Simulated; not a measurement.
DFT, PBE, plane waves, the program's default PAW files: hBN sheet, 7x7, atoms displaced (B49N49), 98 atoms. Basis and mesh were picked for this test and aren't claimed converged.

Input for the program:
```yaml
crystal:
  lattice:
    - [17.528, 0.0, 0.0]
    - [-8.764, 15.179693, 0.0]
    - [0.0, 0.0, 14.0]
  atoms:
    - { symbol: B, position: [0.996029, 0.997027, 0.500317] }
    - { symbol: B, position: [0.001015, 0.141842, 0.501285] }
    - { symbol: B, position: [0.998302, 0.285092, 0.499477] }
    - { symbol: B, position: [0.999971, 0.427267, 0.500307] }
    - { symbol: B, position: [0.004705, 0.573243, 0.497752] }
    - { symbol: B, position: [0.000639, 0.713393, 0.503936] }
    - { symbol: B, position: [0.000129, 0.858538, 0.495369] }
... (88 lines of coordinates left out) ...
    - { symbol: N, position: [0.951219, 0.619968, 0.499687] }
    - { symbol: N, position: [0.954915, 0.762877, 0.498651] }
    - { symbol: N, position: [0.951378, 0.904011, 0.500368] }
kpoints:
  mp_grid: { grid: [1, 1, 1] }
hamiltonian:
  xc: pbe
  pseudopotentials: { kind: paw }
scf:
  occupations: { method: fixed }
output:
  forces: true
```

The program reports k-points after symmetry: 1, bands at the start: 294, electrons: 392, plane waves at Γ: 72893, cutoff (eV): 420, FFT grid: 120×120×96, symmetry operations: 1.

Machine: one whole node, Arm Neoverse V2, 96 cores on 1 socket, no SMT, 1 L3 cache group.

Wall times, medians of two to five repeats, each run alone on the node (launch to exit). Processes are pinned to neighbouring cores unless said otherwise. The build: release build for Arm (Neoverse V2), one process with threads; another build can shift the numbers. Scratch files lie in a memory file system.

Started as
```bash
OMP_NUM_THREADS=32 DFT_TIMINGS=1 dft run --backend cpu --threads 32 --max-ram 200GiB --events-out run.ndjson --runs-dir run.runs --progress --plain run.yaml
```
(32 threads, --max-ram 200GiB) it takes 3.3 s and 7 SCF iterations (all cycles of the run, searches included).

**Question.** How long does it take after this change: --max-ram 5010MiB?

**Answer.** About 4.7 s (3 runs within 1 %): 1.4× as long. The largest move is in band solves (diag): 2.1 s to 3.5 s. The band solves carry the change: the iterations make 4860 against 4859 applications of H to a band, at 0.44 against 0.73 ms of diag time each. Applications of H to a band go from 4910 to 4909. Change in the result: energy under 0.001 meV/atom, forces (largest component) under 0.001 meV/Å.
